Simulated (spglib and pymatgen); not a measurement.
# Na3Ir(NO2)6: one structure

This cell was written in a non-standard basis with a shifted origin.

```yaml
crystal:
  lattice:
    - [-4.04396, -2.33478, 10.02152]
    - [0.00000, 4.66956, 10.02152]
    - [-8.08792, -4.66956, 5.01076]
  atoms:
    - { symbol: Ir, position: [0.70140, 0.61751, 0.03023] }
    - { symbol: N, position: [0.67384, 0.61751, 0.85686] }
    - { symbol: N, position: [0.92524, 0.99181, 0.60546] }
    - { symbol: N, position: [0.04814, 0.24321, 0.85686] }
    - { symbol: N, position: [0.35466, 0.99181, 0.20360] }
    - { symbol: N, position: [0.72896, 0.61751, 0.20360] }
    - { symbol: N, position: [0.47756, 0.24321, 0.45500] }
    - { symbol: Na, position: [0.70140, 0.61751, 0.53023] }
    - { symbol: Na, position: [0.16959, 0.61751, 0.29614] }
    - { symbol: Na, position: [0.23322, 0.61751, 0.76433] }
    - { symbol: O, position: [0.89610, 0.61751, 0.11777] }
    - { symbol: O, position: [0.83118, 0.61751, 0.65947] }
    - { symbol: O, position: [0.76714, 0.98729, 0.68225] }
    - { symbol: O, position: [0.44292, 0.00576, 0.65947] }
    - { symbol: O, position: [0.63566, 0.24773, 0.37821] }
    - { symbol: O, position: [0.50670, 0.61751, 0.94269] }
    - { symbol: O, position: [0.57163, 0.61751, 0.40099] }
    - { symbol: O, position: [0.60769, 0.22925, 0.88296] }
    - { symbol: O, position: [0.95988, 0.22925, 0.40099] }
    - { symbol: O, position: [0.52632, 0.98729, 0.11777] }
    - { symbol: O, position: [0.79512, 0.00576, 0.17750] }
    - { symbol: O, position: [0.87648, 0.24773, 0.94269] }
```

Q: Reduce this cell to its standard setting and name the space group.

A: Trigonal, point group -3m, Pearson symbol hR22; the primitive cell holds 22 atoms. Sites, in one of the equivalent choices of origin:

Space group R-3m, hexagonal axes (No. 166); a = 8.0879 Å, b = 8.0879 Å, c = 15.0323 Å, α = 90.00°, β = 90.00°, γ = 120.00°

```tsv
atom	site	symmetry	x	y	z
Na	6c	3m	0.0000	0.0000	0.2659
Na	3b	-3m	0.0000	0.0000	0.5000
Ir	3a	-3m	0.0000	0.0000	0.0000
N	18h	.m	0.1248	0.2495	0.0762
O	18h	.m	0.1233	0.2465	0.1590
O	18h	.m	0.2039	0.4078	0.0371
```

Coordinates from mp-22102 of the Materials Project (computed, not measured). Worked out with spglib and pymatgen to 0.01 Å.
